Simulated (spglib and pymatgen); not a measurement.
A powder of ZrTi2Ni9 is trigonal.

Simulated powder pattern, Cu Kα1, λ = 1.54056 Å (kinematic, ideal powder, no thermal factors, no anomalous dispersion; the 18 strongest lines at most, above 1 %, up to 2θ = 90°):

```json
[
 {"2θ (°)": "20.29", "I/Imax (%)": "4.6"},
 {"2θ (°)": "37.45", "I/Imax (%)": "2.5"},
 {"2θ (°)": "40.39", "I/Imax (%)": "36"},
 {"2θ (°)": "41.26", "I/Imax (%)": "20"},
 {"2θ (°)": "42.95", "I/Imax (%)": "52"},
 {"2θ (°)": "43.16", "I/Imax (%)": "2.1"},
 {"2θ (°)": "44.60", "I/Imax (%)": "100"},
 {"2θ (°)": "46.98", "I/Imax (%)": "83"},
 {"2θ (°)": "52.93", "I/Imax (%)": "8.6"},
 {"2θ (°)": "56.42", "I/Imax (%)": "13"},
 {"2θ (°)": "64.28", "I/Imax (%)": "7.6"},
 {"2θ (°)": "68.63", "I/Imax (%)": "4.2"},
 {"2θ (°)": "72.85", "I/Imax (%)": "29"},
 {"2θ (°)": "78.14", "I/Imax (%)": "17"},
 {"2θ (°)": "83.33", "I/Imax (%)": "13"},
 {"2θ (°)": "86.76", "I/Imax (%)": "3.3"},
 {"2θ (°)": "88.47", "I/Imax (%)": "33"},
 {"2θ (°)": "89.61", "I/Imax (%)": "12"}
]
```

**Question.** Assign Miller indices and find the cell.

**Answer.** Centring R, a = 5.1890 Å, b = 5.1890 Å, c = 18.9348 Å, α = 90.00°, β = 90.00°, γ = 120.00°. Lines: 20.29° (1 0 -1 1), 37.45° (1 1 -2 3), 40.39° (0 2 -2 1), 41.26° (2 0 -2 2), 42.95° (0009), 43.16° (0 1 -1 8), 44.60° (0 2 -2 4), 46.98° (2 0 -2 5), 52.93° (0 2 -2 7), 56.42° (2 0 -2 8), 64.28° (0 2 -2 10), 68.63° (2 0 -2 11), 72.85° (2 2 -4 0), 78.14° (0 2 -2 13), 83.33° (2 0 -2 14), 86.76° (4 0 -4 1), 88.47° (2 2 -4 9), 89.61° (4 0 -4 4). The structure behind the pattern has space group R3m, hexagonal axes (No. 160); the lines alone need not fix it.

Structure: Materials Project mp-1215266, relaxed with DFT. (spglib and pymatgen; tolerance 0.01 Å.)
